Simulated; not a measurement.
# What a tighter setting buys: basis.ecutwfc, NaCu3 (I4/mmm, 4 atoms in the cell)

```
CELL_PARAMETERS angstrom
     -1.90006     1.90006     3.90575
      1.90006    -1.90006     3.90575
      1.90006     1.90006    -3.90575
ATOMIC_POSITIONS crystal
  Na 0.00000 0.00000 0.00000
  Cu 0.75000 0.25000 0.50000
  Cu 0.25000 0.75000 0.50000
  Cu 0.50000 0.50000 0.00000
```

Method: LDA (PW92), default PAW files made with PBE (plane waves).

Base settings: basis.ecutwfc = 420 eV; kpoints.mp_grid.grid = 12 12 12; hamiltonian.xc = lda; hamiltonian.pseudopotentials = {kind: paw} (the program's default PAW files); scf.occupations.method = cold; scf.occupations.width = 0.2 eV.

Misses are taken against the tightest run, 840 eV, which need not be fully converged itself. The energy is the free energy per atom.

The count of work is k-points × plane waves × bands × iterations; it is no time, and leaves out set-up, grids and terms that scale otherwise. 

The program's pressure holds its estimate of the finite-basis (Pulay) stress, which hides part of the cutoff error; the uncorrected pressure shows it.

The starting cell comes from a database of computed structures (which also holds hypothetical and non-ambient phases and stackings), without a prior relaxation at this level. Spin polarisation is off. In the base run, with a pressure of about -8 GPa the cell is away from its equilibrium volume at this level. The program's pressure includes its estimate of the finite-basis (Pulay) stress.

The runs (basis.ecutwfc): 170 eV | 210 eV | 250 eV | 295 eV | 335 eV | 380 eV | 420 eV | 485 eV | 545 eV | 630 eV | 735 eV | 840 eV.

Problem. Which is the coarsest setting among those run that, with all tighter ones, holds the energy within 10 meV/atom of the reference, and what does it save?

Solution. 380 eV, off by 3.3 meV/atom; it needs 0.31 of the reference's count of work.

Problem. What does the step from 170 eV to 335 eV buy?

Solution. It takes the miss in the energy from 35000 to 35 meV/atom, for 2.2 times the count of work.

```
basis.ecutwfc  energy less reference (meV/atom)  pressure less reference (GPa)  uncorrected pressure less reference (GPa)  count of work / reference
-------------  --------------------------------  -----------------------------  -----------------------------------------  -------------------------
170 eV                                 34546.62                          -5.55                                   -1563.14                       0.11
210 eV                                  8682.32                           2.65                                    -482.05                       0.15
250 eV                                  1961.06                           6.07                                    -142.20                       0.18
295 eV                                   281.79                           0.51                                     -29.36                       0.21
335 eV                                    35.03                           0.05                                      -4.99                       0.25
380 eV                                     3.34                          -0.01                                      -0.35                       0.31
420 eV                                     1.56                           0.00                                      -0.06                       0.35
485 eV                                     0.61                           0.00                                      -0.03                       0.44
545 eV                                     0.36                           0.00                                       0.00                       0.52
630 eV                                     0.19                           0.00                                      -0.01                       0.66
735 eV                                     0.03                           0.00                                       0.00                       0.82
840 eV                                     0.00                           0.00                                       0.00                        1.0
```

Keys are those of the program.
